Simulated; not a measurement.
## Converging shifted k-point meshes: SnSe (P4mm, 4 atoms in the cell)

```xyz
4
Lattice="4.2982 0.0000 0.0000 0.0000 4.2982 0.0000 0.0000 0.0000 11.0237" Properties=species:S:1:pos:R:3 pbc="T T T"
Sn     2.1491     0.0000     4.1533
Sn     0.0000     2.1491     6.9203
Se     2.1491     0.0000     6.7910
Se     0.0000     2.1491     4.2326
```

Level of theory: PBEsol, default PAW files made with PBE (plane waves).

Base settings: basis.ecutwfc = 420 eV; kpoints.mp_grid.grid = 6 6 3; hamiltonian.xc = pbesol; hamiltonian.pseudopotentials = {kind: paw} (the program's default PAW files); scf.occupations.method = fermi_dirac; scf.occupations.width = 0.05 eV.

In this ladder: kpoints.mp_grid.shift = 0.5 0.5 0.5.

Only quantities that move along the ladder and can be compared are tabulated.

The count of work is k-points × plane waves × bands × iterations; it is no time. 

The starting cell comes from a database of computed structures (which also holds hypothetical and non-ambient phases and stackings), without a prior relaxation at this level. Its lattice was rescaled by up to half a per cent. One atom was moved a little off its site on purpose. The program's pressure includes its estimate of the finite-basis (Pulay) stress.

| kpoints.mp_grid.grid | free energy less the last step's (meV/atom) | pressure (GPa) | largest difference of a force vector from the last step's (eV/Å) | count of work / last |
|---|---|---|---|---|
| 2 2 1 | 92.02 | -0.27 | 0.645 | 0.0056 |
| 3 3 1 | -6.91 | -0.50 | 0.262 | 0.017 |
| 3 3 2 | -8.05 | -0.51 | 0.266 | 0.017 |
| 4 4 2 | 2.41 | -0.62 | 0.112 | 0.017 |
| 5 5 2 | 3.50 | -0.59 | 0.013 | 0.033 |
| 6 6 2 | 0.52 | -0.61 | 0.006 | 0.033 |
| 6 6 3 | 0.52 | -0.61 | 0.006 | 0.067 |
| 7 7 3 | 0.29 | -0.62 | 0.005 | 0.11 |
| 8 8 4 | 0.38 | -0.62 | 0.004 | 0.11 |
| 9 9 4 | 0.04 | -0.62 | 0.001 | 0.17 |
| 10 10 4 | 0.08 | -0.62 | 0.002 | 0.17 |
| 11 11 5 | 0.03 | -0.62 | 0.000 | 0.35 |
| 12 12 5 | 0.02 | -0.62 | 0.000 | 0.35 |
| 14 14 6 | 0.01 | -0.62 | 0.000 | 0.47 |
| 15 15 6 | 0.00 | -0.62 | 0.000 | 0.60 |
| 17 17 7 | 0.00 | -0.62 | 0.000 | 1.0 |

Coarsest kpoints.mp_grid.grid that holds the free energy within 5 meV/atom of the last step, with all finer ones: 4 4 2, at 0.017 of the last step's count of work; the step before is off by 8.1 meV/atom.

Coarsest kpoints.mp_grid.grid that holds the pressure within 0.1 GPa of the last step, with all finer ones: 4 4 2, at 0.017 of the last step's count of work; the step before is off by 0.11 GPa.

Coarsest kpoints.mp_grid.grid that holds the forces within 0.01 eV/Å of the last step, with all finer ones: 6 6 2, at 0.033 of the last step's count of work; the step before is off by 0.013 eV/Å.

Keys are those of the program.
